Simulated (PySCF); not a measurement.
Gas-phase reaction: 2 SnH2F2 + 2 F ⇌ 2 SnHF3 + H2

Computed with PySCF (xtb for GFN2) and rigid-rotor harmonic-oscillator thermochemistry at 1 bar. † marks an energy on the PBE0/def2-TZVP geometry and frequencies; other levels use their own. Open shells (unrestricted): F (multiplicity 2); the rest are closed-shell singlets. GFN2 has no spin-polarisation term. Spin-orbit splitting is ignored; it lowers the true energy and changes the entropy of F. Sn: scalar-relativistic def2 core potential, no spin-orbit coupling. SnH2F2, SnHF3: computed as isolated molecules; such fragments, hydroxides, amides, oligomers or adducts are transient or little studied in the gas.

ωB97M-V/def2-TZVP† gives ΔH°(298 K) = -765 kJ.

Q: What do PBE/def2-TZVP†, GFN2-xTB, BLYP/def2-TZVP† give?

A: PBE/def2-TZVP†: -800 kJ; GFN2-xTB: -621 kJ; BLYP/def2-TZVP†: -786 kJ. For scale, ΔH°(298 K) is -765 kJ at this level, -765 kJ at ωB97X-V/def2-TZVP†, and runs from -910 to -498 kJ over the 18 levels computed.
